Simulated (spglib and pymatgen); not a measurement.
Simulated powder pattern, Co Kα, λ = 1.79026 Å (kinematic, ideal powder, no thermal factors, no anomalous dispersion; the 14 strongest lines at most, above 1 %, up to 2θ = 90°):

```csv
2θ (°),I/Imax (%)
22.27,88
22.74,47
22.76,36
26.03,90
26.09,41
36.52,50
37.17,100
37.19,100
37.75,45
44.28,27
53.54,56
53.66,30
67.77,23
67.81,25
```

Task: To which candidate does the pattern belong?
A) Ca2ScTaO6, P2₁/c (No. 14), a = 5.5334 Å, b = 5.7129 Å, c = 9.6687 Å, α = γ = 90.00°, β = 124.87°
B) Ca2Ta2O6F, Fd-3m, origin choice 1 (No. 227), a = b = c = 10.4041 Å, α = β = γ = 90.00°
C) Na2Ca2Ta3O10, I4/mmm (No. 139), a = b = 3.9886 Å, c = 28.7204 Å, α = β = γ = 90.00°
D) Ca3ScCoO6, R-3c, hexagonal axes (No. 167), a = b = 9.2384 Å, c = 10.5915 Å, α = β = 90.00°, γ = 120.00°

Result: A, Ca2ScTaO6, P2₁/c (No. 14), a = 5.5334 Å, b = 5.7129 Å, c = 9.6687 Å, α = γ = 90.00°, β = 124.87°

Other candidates: Ca2Ta2O6F, DFT-relaxed, Materials Project mp-14560; Na2Ca2Ta3O10, DFT-relaxed, Materials Project mp-20135; Ca3ScCoO6, DFT-relaxed, Materials Project mp-561991.

Coordinates from mp-1214081 of the Materials Project (computed, not measured). Worked out with spglib and pymatgen to 0.01 Å.
